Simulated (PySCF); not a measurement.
Gas-phase reaction: CH₃SiH₃ + 4 SiH + C₄H₁₀ (isobutane) → 5 H₂CSiH₂

Method: PySCF energies plus ideal-gas RRHO corrections (1 bar). † marks an energy on the PBE0/def2-TZVP geometry and frequencies. MP2 freezes the core. Open shells (unrestricted): SiH (multiplicity 2); the rest are closed-shell singlets. Spin-orbit splitting is ignored; it lowers the true energy and changes the entropy of SiH. H₂CSiH₂: computed as isolated molecules; such fragments, hydroxides, amides, oligomers or adducts are transient or little studied in the gas. MP2 isn't extrapolated to the basis-set limit.

PBE/def2-TZVP† gives ΔH°(298 K) = -379 kJ.

### Question
What do PBE0/def2-SVP†, MP2/def2-TZVPP†, LDA/def2-TZVP† give?

### Answer
PBE0/def2-SVP†: -274 kJ; MP2/def2-TZVPP†: -380 kJ; LDA/def2-TZVP†: -455 kJ. For scale, ΔH°(298 K) is -379 kJ at this level, -339 kJ at ωB97M-V/def2-TZVP†, and runs from -455 to 33 kJ over the 18 levels computed.
